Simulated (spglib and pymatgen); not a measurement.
```
CELL_PARAMETERS angstrom
      5.02304     0.00000     0.00000
     -2.51152     4.35008     0.00000
      0.00000     0.00000     7.67525
ATOMIC_POSITIONS crystal
  Zr 0.00000 0.00000 0.00000
  Co 0.00000 0.50000 0.74981
  Co 0.00000 0.50000 0.25019
  Co 0.50000 0.00000 0.74981
  Co 0.50000 0.00000 0.25019
  Co 0.50000 0.50000 0.74981
  Co 0.50000 0.50000 0.25019
  Ge 0.66667 0.33333 0.50000
  Ge 0.33333 0.66667 0.50000
  Ge 0.00000 0.00000 0.34010
  Ge 0.00000 0.00000 0.65990
  Ge 0.33333 0.66667 0.00000
  Ge 0.66667 0.33333 0.00000
```

**Question.** Write the same structure as an XYZ file.

**Answer.** 
```xyz
13
Lattice="5.0230 0.0000 0.0000 -2.5115 4.3501 0.0000 0.0000 0.0000 7.6753" Properties=species:S:1:pos:R:3 pbc="T T T"
Zr     0.0000     0.0000     0.0000
Co    -1.2558     2.1750     5.7550
Co    -1.2558     2.1750     1.9203
Co     2.5115     0.0000     5.7550
Co     2.5115     0.0000     1.9203
Co     1.2558     2.1750     5.7550
Co     1.2558     2.1750     1.9203
Ge     2.5115     1.4500     3.8376
Ge     0.0000     2.9001     3.8376
Ge     0.0000     0.0000     2.6104
Ge     0.0000     0.0000     5.0649
Ge     0.0000     2.9001     0.0000
Ge     2.5115     1.4500     0.0000
```

The structure is the DFT-relaxed one (GGA, GGA+U or r2SCAN) of Materials Project entry mp-10359. Analysis: spglib and pymatgen, 0.01 Å.
